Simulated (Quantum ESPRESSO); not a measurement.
Quantum ESPRESSO 7.5, DFT, PBE, plane waves, PseudoDojo 0.5 standard norm-conserving PBE (local tails restored to the Coulomb form): a series of growing systems, each on 32 ranks. The k mesh and basis are held over the series and aren't claimed converged, least of all for the small cells.

| Quantity | Value |
|---|---|
| task | scf |
| k mesh | gamma |
| ecutwfc | 82 Ry |
| ecutrho | 328 Ry |
| occupations | fixed |
| tprnfor | true |
| tstress | false |
| k-point pools (-nk) | 1 |
| diagonalization | david (default) |
| mixing_mode | plain (default) |
| mixing_beta | 0.7 (default) |
| mixing_ndim | 8 (default) |

It runs on a single node (AMD EPYC (Zen 5), 96 cores on 1 socket, no SMT, 12 L3 cache groups).

Wall times, medians of two to five repeats, each run alone on the node (launch to exit). Unless noted, each process is bound to its own block of adjacent cores. The times hold for this build (conda-forge: Open MPI 5.0, OpenMP, OpenBLAS 0.3.34 (pthreads), FFTW, ScaLAPACK, ELPA). Scratch files lie in a memory file system.

Measured:

```csv
system,conv_thr,bands,electrons,G-vectors of the density,SCF iterations,wall time,peak memory
"diamond, atoms displaced (C32), 32 atoms",3.2e-08 Ry,64,128,61514,11,1.3 s,0.60 GiB
"diamond, atoms displaced (C64), 64 atoms",6.4e-08 Ry,128,256,122921,10,2.4 s,0.97 GiB
"diamond, atoms displaced (C96), 96 atoms",9.6e-08 Ry,192,384,184345,10,4.0 s,1.4 GiB
```

Still to run:

```tsv
system	conv_thr	bands	electrons	G-vectors of the density
diamond, atoms displaced (C144), 144 atoms	1.44e-07 Ry	288	576	276453
diamond, atoms displaced (C216), 216 atoms	2.16e-07 Ry	432	864	414697
```

Problem. Extrapolate to the larger systems: what do they cost?

Solution. The two largest measured give a power of ln(4.0/2.4) / ln(96/64) = 1.26 in the count of atoms; the table sets what it predicts beside the runs.

```json
[
 {"system": "diamond, atoms displaced (C144), 144 atoms", "time by that power": "6.7 s", "SCF iterations": "10", "wall time": "9.1 s", "peak memory": "2.5 GiB"},
 {"system": "diamond, atoms displaced (C216), 216 atoms", "time by that power": "11 s", "SCF iterations": "10", "wall time": "20 s", "peak memory": "4.8 GiB"}
]
```

From the smallest system to the largest the time grows as the power 1.4 of the count of atoms; from step to step the powers are 0.9, 1.3, 2.0, 1.9. In the smallest, launch, exit and the like take 0.58 s of the 1.3 s.
